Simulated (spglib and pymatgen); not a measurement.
Simulated powder pattern, Cu Kα, λ = 1.54184 Å (kinematic, ideal powder, no thermal factors, no anomalous dispersion; the 14 strongest lines at most, above 1 %, up to 2θ = 90°):

| 2θ (°) | I/Imax (%) |
|---|---|
| 32.76 | 100 |
| 36.10 | 13 |
| 38.85 | 6.2 |
| 43.05 | 53 |
| 46.87 | 14 |
| 51.71 | 5.6 |
| 54.08 | 25 |
| 54.21 | 19 |
| 61.41 | 5.5 |
| 62.45 | 8.3 |
| 66.52 | 6.9 |
| 69.72 | 7.8 |
| 70.35 | 15 |
| 76.60 | 5.5 |

### Question
To which candidate does the pattern belong?
A) MgCO3, R-3c, hexagonal axes (No. 167), a = b = 4.6359 Å, c = 14.9269 Å, α = β = 90.00°, γ = 120.00°
B) MgV2O6, C2/m (No. 12), a = 9.2931 Å, b = 3.4720 Å, c = 6.7207 Å, α = γ = 90.00°, β = 112.55°
C) MgMnO3, R-3, hexagonal axes (No. 148), a = b = 4.9342 Å, c = 13.6959 Å, α = β = 90.00°, γ = 120.00°
D) Na2CO3, C2/m (No. 12), a = 9.1771 Å, b = 5.2854 Å, c = 6.2852 Å, α = γ = 90.00°, β = 95.69°

### Answer
A, MgCO3, R-3c, hexagonal axes (No. 167), a = b = 4.6359 Å, c = 14.9269 Å, α = β = 90.00°, γ = 120.00°

Other candidates: MgV2O6, DFT-relaxed, Materials Project mp-1176494; MgMnO3, DFT-relaxed, Materials Project mp-770618; Na2CO3, DFT-relaxed, Materials Project mp-1101899.

The structure is the DFT-relaxed one (GGA, GGA+U or r2SCAN) of Materials Project entry mp-5348. Worked out with spglib and pymatgen to 0.01 Å.
